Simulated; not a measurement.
**What a tighter setting buys: kpoints.mp_grid.grid, BiSe (Fm-3m, 2 atoms in the cell)**

```xyz
2
Lattice="0.0000 3.0801 3.0801 3.0801 0.0000 3.0801 3.0801 3.0801 0.0000" Properties=species:S:1:pos:R:3 pbc="T T T"
Bi     0.0000     0.0000     0.0000
Se     3.0801     3.0801     3.0801
```

Method: PBEsol, default PAW files made with PBE (plane waves).

Base settings: kpoints.mp_grid.grid = 6 6 6; hamiltonian.xc = pbesol; hamiltonian.pseudopotentials = {kind: paw} (the program's default PAW files); scf.occupations.method = gaussian; scf.occupations.width = 0.136 eV.

Misses are taken against the tightest run, 23 23 23, which need not be fully converged itself. The energy is the free energy per atom.

The count of work is k-points × plane waves × bands × iterations; it is no time, and leaves out set-up, grids and terms that scale otherwise. 

The starting cell comes from a database of computed structures (which also holds hypothetical and non-ambient phases and stackings), without a prior relaxation at this level. The program's pressure includes its estimate of the finite-basis (Pulay) stress.

The runs (kpoints.mp_grid.grid): 1 1 1 | 2 2 2 | 3 3 3 | 4 4 4 | 5 5 5 | 6 6 6 | 8 8 8 | 9 9 9 | 10 10 10 | 12 12 12 | 15 15 15 | 18 18 18 | 23 23 23.

**Question.** Which is the coarsest setting among those run that, with all tighter ones, holds the energy within 20 meV/atom of the reference, and what does it save?

**Answer.** 6 6 6, off by 14 meV/atom; it needs 0.044 of the reference's count of work. The coarser 4 4 4 also lies inside, but a setting between leaves the range again, so that is luck.

**Question.** Which is the coarsest setting among those run that, with all tighter ones, holds the energy within 10 meV/atom of the reference, and what does it save?

**Answer.** 8 8 8, off by 4.3 meV/atom; it needs 0.080 of the reference's count of work.

**Question.** For at most 0.2 times the reference's count of work, which run misses the energy least?

**Answer.** 10 10 10, with a miss of 1.2 meV/atom at a count of 0.13.

**Question.** What does the step from 12 12 12 to 18 18 18 buy?

**Answer.** It takes the miss in the energy from 3.8 to 0.40 meV/atom, for 2.3 times the count of work.

```tsv
kpoints.mp_grid.grid	energy less reference (meV/atom)	pressure less reference (GPa)	count of work / reference
1 1 1	3880.97	32.20	0.0041
2 2 2	430.13	5.54	0.0096
3 3 3	47.85	0.09	0.011
4 4 4	-14.22	0.10	0.022
5 5 5	39.92	0.03	0.027
6 6 6	14.31	0.07	0.044
8 8 8	4.31	0.07	0.080
9 9 9	4.57	0.07	0.11
10 10 10	-1.20	-0.06	0.13
12 12 12	-3.78	-0.06	0.23
15 15 15	-1.04	-0.03	0.33
18 18 18	0.40	0.01	0.54
23 23 23	0.00	0.00	1.0
```

Keys are those of the program.
